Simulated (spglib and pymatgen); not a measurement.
Space group C2/c (No. 15); a = 7.1938 Å, b = 8.5721 Å, c = 6.9552 Å, α = γ = 90.00°, β = 109.50°

```
atom  site  symmetry       x       y       z
----  ----  --------  ------  ------  ------
Na      4e         2  0.0000  0.6503  0.2500
Cu      4a        -1  0.0000  0.0000  0.0000
S       4e         2  0.0000  0.3035  0.2500
O       8f         1  0.1021  0.2006  0.1386
O       8f         1  0.1479  0.4022  0.3975
F       4e         2  0.0000  0.0933  0.7500
```

Question: Expand the sites to the full conventional cell.

Answer: 32 atoms, in fractional coordinates:

| atom | x | y | z |
|---|---|---|---|
| Na | 0.0000 | 0.3497 | 0.7500 |
| Na | 0.0000 | 0.6503 | 0.2500 |
| Na | 0.5000 | 0.1503 | 0.2500 |
| Na | 0.5000 | 0.8497 | 0.7500 |
| Cu | 0.0000 | 0.0000 | 0.0000 |
| Cu | 0.0000 | 0.0000 | 0.5000 |
| Cu | 0.5000 | 0.5000 | 0.0000 |
| Cu | 0.5000 | 0.5000 | 0.5000 |
| S | 0.0000 | 0.3035 | 0.2500 |
| S | 0.0000 | 0.6965 | 0.7500 |
| S | 0.5000 | 0.1965 | 0.7500 |
| S | 0.5000 | 0.8035 | 0.2500 |
| O | 0.1021 | 0.2006 | 0.1386 |
| O | 0.1021 | 0.7994 | 0.6386 |
| O | 0.3979 | 0.2994 | 0.8614 |
| O | 0.3979 | 0.7006 | 0.3614 |
| O | 0.6021 | 0.2994 | 0.6386 |
| O | 0.6021 | 0.7006 | 0.1386 |
| O | 0.8979 | 0.2006 | 0.3614 |
| O | 0.8979 | 0.7994 | 0.8614 |
| O | 0.1479 | 0.4022 | 0.3975 |
| O | 0.1479 | 0.5978 | 0.8975 |
| O | 0.3521 | 0.0978 | 0.6025 |
| O | 0.3521 | 0.9022 | 0.1025 |
| O | 0.6479 | 0.0978 | 0.8975 |
| O | 0.6479 | 0.9022 | 0.3975 |
| O | 0.8521 | 0.4022 | 0.1025 |
| O | 0.8521 | 0.5978 | 0.6025 |
| F | 0.0000 | 0.0933 | 0.7500 |
| F | 0.0000 | 0.9067 | 0.2500 |
| F | 0.5000 | 0.4067 | 0.2500 |
| F | 0.5000 | 0.5933 | 0.7500 |

Structure: Materials Project mp-1189612, relaxed with DFT. (spglib and pymatgen; tolerance 0.01 Å.)
